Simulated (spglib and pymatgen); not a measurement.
## Lu₂InNi₂ in P4/mbm

Space group P4/mbm (No. 127); a = 7.236 Å, b = 7.236 Å, c = 3.443 Å, α = 90.00°, β = 90.00°, γ = 90.00°

```csv
atom,site,symmetry,x,y,z
Lu,4h,m.2m,0.3273,0.1727,0.5000
In,2a,4/m..,0.0000,0.0000,0.0000
Ni,4g,m.2m,0.1205,0.3795,0.0000
```

### Question
Generate every atomic position in the conventional cell.

### Answer
10 atoms, in fractional coordinates:

```csv
atom,x,y,z
Lu,0.1727,0.6727,0.5000
Lu,0.3273,0.1727,0.5000
Lu,0.6727,0.8273,0.5000
Lu,0.8273,0.3273,0.5000
In,0.0000,0.0000,0.0000
In,0.5000,0.5000,0.0000
Ni,0.1205,0.3795,0.0000
Ni,0.3795,0.8795,0.0000
Ni,0.6205,0.1205,0.0000
Ni,0.8795,0.6205,0.0000
```

Structure: Materials Project mp-1079510, relaxed with DFT. (spglib and pymatgen; tolerance 0.01 Å.)
